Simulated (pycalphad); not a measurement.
**Effect of Al content in Mn-Al**

Computed with pycalphad from the COST 507 light-alloy database (1999), at 1 atm. The database dates from 1999; later assessments differ in places, in temperatures and in the compounds included. Amounts are mole fractions of atoms. Kinetics are ignored, which matters at the lower temperatures.

Task: One of these alloys has its liquidus at 1555 K, its solidus at 1549 K, and holds α-Mn 1.00 at 650 K. Which?
A) Mn-4.31Al (wt.%)
B) Mn-12.42Al (wt.%)
C) Mn-5.833Al (wt.%)
D) Mn-2.831Al (wt.%)

Result: D, Mn-2.831Al (wt.%). The others: Mn-4.31Al (wt.%), liquidus 1567, solidus 1562; Mn-5.833Al (wt.%), liquidus 1575, solidus 1572; Mn-12.42Al (wt.%), liquidus 1580, solidus 1578
